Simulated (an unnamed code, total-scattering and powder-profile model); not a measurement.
**Na₃V: reading the sample from its peak shapes and positions**

Space group Fm-3m (no. 225), a = 7.6995 Å.

```csv
site,atom,x,y,z
4a,V,0,0,0
8c,Na,1/4,1/4,3/4
4b,Na,1/2,0,0
```

A made-up structure: cell and coordinates come from a PBEsol relaxation of a made-up starting structure.

Simulated profile: kinematic lines, pseudo-Voigt shape with a Gaussian part from the instrument and a Lorentzian part 0.9λ/(D cos θ) + 4ε tan θ from the sample; no absorption or asymmetry.

Set-up: Cu Kα1+Kα2 X-rays, λ = 1.5406 Å (Kα1); 5° to 90° in steps of 0.01°; instrument width H² = U tan²θ + V tan θ + W with U = 0.00381, V = -0.00217, W = 0.00305 deg²; strongest peak 30000 counts, Poisson noise, background 2 % of it at low angle.

Reference scan (large, strain-free, randomly oriented crystallites), peaks as picked:

```
2θ (°)  height  FWHM (°)
19.961    12.4     0.082
23.084     5.9     0.095
32.876   100.0     0.055
32.959    51.0     0.035
38.758     5.3     0.056
38.859     2.6     0.044
40.556     1.5     0.057
40.661     0.7     0.049
47.179    16.3     0.054
47.304     7.9     0.052
51.708     2.1     0.054
51.849     0.9     0.053
53.157     1.8     0.057
53.300     0.8     0.061
58.696    28.9     0.056
58.857    14.3     0.055
62.646     1.3     0.058
62.819     0.6     0.064
68.934     7.5     0.058
69.130     3.7     0.059
72.578     1.1     0.065
72.797     0.6     0.051
73.772     0.6     0.069
78.507     8.6     0.064
```

Second sample, same set-up:

```csv
2θ (°),height,FWHM (°)
19.972,13.5,0.264
23.095,6.6,0.284
32.899,100.0,0.317
38.790,5.0,0.328
40.572,1.4,0.331
47.203,13.5,0.384
51.738,1.6,0.396
53.185,1.4,0.394
58.721,21.6,0.451
62.714,1.0,0.402
68.951,5.2,0.516
72.588,0.8,0.554
78.543,5.8,0.582
87.839,1.2,0.662
```

Picked widths are read at half the prominence, so those of peaks with close neighbours or at the end of the range are artefacts.

With this source every line has a Kα2 partner of half the height 0.285° tan θ higher; where the pair is resolved both are picked and the widths read narrow. Widths of the Kα1 components of isolated lines, as a doublet fit would give them without noise (reference, second sample): 111 0.053° and 0.254°, 200 0.053° and 0.261°, 220 0.052° and 0.285°, 311 0.052° and 0.301°, 400 0.053° and 0.326°, 422 0.055° and 0.365°, 440 0.058° and 0.407°, 620 0.062° and 0.453°, 444 0.067° and 0.505°.

**Question.** What is different about the second sample, and by how much?

The peaks are wider. Take the Kα1 widths H, against H₀ of the reference:

| hkl | 2θ (°) | H (°) | H₀ (°) | β cos θ (10⁻³) | 4 sin θ |
| --- | --- | --- | --- | --- | --- |
| 111 | 19.96 | 0.254 | 0.053 | 4.168 | 0.693 |
| 200 | 23.08 | 0.261 | 0.053 | 4.275 | 0.800 |
| 220 | 32.88 | 0.285 | 0.052 | 4.606 | 1.132 |
| 311 | 38.76 | 0.301 | 0.052 | 4.802 | 1.327 |
| 400 | 47.18 | 0.326 | 0.053 | 5.074 | 1.601 |
| 422 | 58.70 | 0.365 | 0.055 | 5.434 | 1.960 |
| 440 | 68.94 | 0.407 | 0.058 | 5.738 | 2.264 |
| 620 | 78.51 | 0.453 | 0.062 | 6.004 | 2.531 |
| 444 | 87.76 | 0.505 | 0.067 | 6.246 | 2.773 |

With β = H − H₀²/H in radians, a Williamson–Hall line β cos θ = 0.9λ/D + 4ε sin θ has intercept 3.475×10⁻³ and slope 0.999×10⁻³, so D ≈ 40 nm and ε ≈ 0.0010.

The simulation used crystallites of 40 nm and microstrain 0.001.

Measured cost: 3.4 s on 4 threads of Intel Xeon 6975P-C (Granite Rapids), shared host (unnamed code, cell relaxation, PBEsol, spin-polarised, Na3V, 4 atoms, k-mesh 6×6×6, cutoff 420 eV).

[Logs are printed without paths, hosts, clocks, repeated set-up lines and the standing remarks that a program may print on its own settings, such as how far it seeks lower states.]

[A formula made up here can match a known compound.]
